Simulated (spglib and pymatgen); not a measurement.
This cell was written in a non-standard basis with a shifted origin.

```xyz
32
Lattice="8.0201 14.3370 0.5672 4.6769 19.1049 6.3502 3.8396 9.9779 13.3910" Properties=species:S:1:pos:R:3 pbc="T T T"
Cr     9.1512    20.7257     8.1750
Cr     5.1406    13.5517     7.8956
Cr     7.5515    17.2876     8.9253
Cr     7.8570    25.2847    18.0307
Cr     3.7528    10.0062     8.5205
Cr    10.6495    26.0983     5.8318
Cr    12.0783    32.3404    18.1931
Cr     6.6390    18.9243     5.5524
Te    11.7273    30.1490     7.9022
Te     8.0278    24.6556    15.3421
Te     4.0629     9.5010     5.8252
Te     6.5704    21.3320    15.9411
Te     9.2439    23.2485     9.2574
Te     9.7550    22.8585    11.9962
Te    10.6473    26.7766     8.4979
Te     5.0393    13.9589    10.6101
Te    12.2321    33.9416    13.9922
Te    10.9494    30.1824    14.5292
Te     5.8314    16.6319    10.9860
Te    13.7984    32.9960    16.1324
Te     5.2108    18.1694     7.7601
Te     6.7945    21.3221     6.8921
Te     6.5463    16.4016     4.4700
Te     5.1428    12.8734     5.2295
Te     9.8748    26.7694    15.1222
Te     8.3654    19.8586     3.6487
Te    11.6020    24.9724    11.7763
Te    12.0746    34.7913    19.4764
Te     8.6804    19.4455    12.5892
Te     7.4247    19.7915    10.0787
Te     8.9956    18.3279     6.8353
Te     2.5592     7.1436     5.4001
```

**Question.** Determine the space group and list the independent atoms.

**Answer.** Monoclinic, point group 2/m, Pearson symbol mP32; the primitive cell holds 32 atoms. Sites, in one of the equivalent choices of origin:

Space group P2₁/c (No. 14); a = 8.207 Å, b = 11.557 Å, c = 11.688 Å, α = 90.00°, β = 117.86°, γ = 90.00°

```json
[
 {"atom": "Cr", "site": "4e", "symmetry": "1", "x": "0.4982", "y": "0.4997", "z": "0.3260"},
 {"atom": "Cr", "site": "4e", "symmetry": "1", "x": "0.4815", "y": "0.2158", "z": "0.4939"},
 {"atom": "Te", "site": "4e", "symmetry": "1", "x": "0.7079", "y": "0.0939", "z": "0.0674"},
 {"atom": "Te", "site": "4e", "symmetry": "1", "x": "0.2496", "y": "0.3228", "z": "0.2635"},
 {"atom": "Te", "site": "4e", "symmetry": "1", "x": "0.2503", "y": "0.1747", "z": "0.0711"},
 {"atom": "Te", "site": "4e", "symmetry": "1", "x": "0.2956", "y": "0.6160", "z": "0.0977"},
 {"atom": "Te", "site": "4e", "symmetry": "1", "x": "0.2047", "y": "0.0516", "z": "0.4024"},
 {"atom": "Te", "site": "4e", "symmetry": "1", "x": "0.7023", "y": "0.3838", "z": "0.2316"}
]
```

Coordinates from mp-540922 of the Materials Project (computed, not measured). (spglib and pymatgen; tolerance 0.01 Å.)
